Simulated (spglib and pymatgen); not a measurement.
# TbCd$_{3}$ in Cmcm

Space group Cmcm (No. 63); a = 7.114 Å, b = 10.873 Å, c = 4.840 Å, α = 90.00°, β = 90.00°, γ = 90.00°

| atom | site | symmetry | x | y | z |
|---|---|---|---|---|---|
| Tb | 4c | m2m | 0.0000 | 0.3641 | 0.2500 |
| Cd | 8g | ..m | 0.2143 | 0.0943 | 0.2500 |
| Cd | 4c | m2m | 0.0000 | 0.1746 | 0.7500 |

Problem. Do the factor-group analysis of the Γ-point phonons.

Solution. Point group mmm, 8 atoms in the primitive cell, 24 modes. Γ = 4Ag + 4B1g + B2g + 3B3g + Au + 3B1u + 4B2u + 4B3u. Acoustic: B1u + B2u + B3u. IR active: 2B1u + 3B2u + 3B3u. Raman active: 4Ag + 4B1g + B2g + 3B3g. Silent: Au. (Labels as in phonopy's character tables, standard setting.)

Structure: Materials Project mp-570403, relaxed with DFT. Analysis: spglib and pymatgen, 0.01 Å.
